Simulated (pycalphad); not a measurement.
An equivalent pycalphad script:

```python
from pycalphad import Database, equilibrium, calculate, variables as v
import numpy as np
db = Database('COST507.tdb')
comps = ['AL', 'MN', 'VA']
phases = ['AL11MN4', 'AL12MN', 'AL4MN', 'AL6MN', 'AL8MN5_D810', 'BCC_A2', 'CBCC_A12', 'CUB_A13', 'FCC_A1', 'HCP_A3', 'LIQUID']
eq = equilibrium(db, comps, phases, {v.X('MN'): 0.6847, v.T: np.arange(2200, 499, -75), v.P: 101325, v.N: 1}, output=['HM', 'SM'])
```

All values are pycalphad results on the COST 507 light-alloy database (1999) (1 atm), not direct measurements. The data set is of 1999 and partly superseded. Amounts are mole fractions of atoms. Kinetics are ignored, which matters at the lower temperatures.

Results at three of the temperatures:

```
T = 2125.00 K, P = 101325 Pa, N = 1 mol of atoms
G = -164444 J/mol, H = 70252 J/mol, S = 110.45 J/(mol K)  (SER reference)
chemical potentials (J/mol): Al -164146, Mn -164582
phase             fraction      x(Al)      x(Mn)
LIQUID              1.0000     0.3153     0.6847
```

```
T = 1225.00 K, P = 101325 Pa, N = 1 mol of atoms
G = -78544 J/mol, H = 9557 J/mol, S = 71.92 J/(mol K)  (SER reference)
chemical potentials (J/mol): Al -89279, Mn -73601
phase             fraction      x(Al)      x(Mn)
CUB_A13             1.0000     0.3153     0.6847
```

```
T = 700.00 K, P = 101325 Pa, N = 1 mol of atoms
G = -45502 J/mol, H = -8653 J/mol, S = 52.64 J/(mol K)  (SER reference)
chemical potentials (J/mol): Al -62821, Mn -37527
phase             fraction      x(Al)      x(Mn)
CUB_A13             1.0000     0.3153     0.6847
```

Changes of the phase set, refined by bisection:

```tsv
T (K)	phases above	phases below
1559.6	LIQUID	BCC_A2 + LIQUID
1545.0	BCC_A2 + LIQUID	BCC_A2
1261.6	BCC_A2	BCC_A2 + CUB_A13
1254.8	BCC_A2 + CUB_A13	CUB_A13
```

BCC_A2 is bcc; CUB_A13 is β-Mn. The hcp model here describes the intermediate ε phase of Al-Mn.
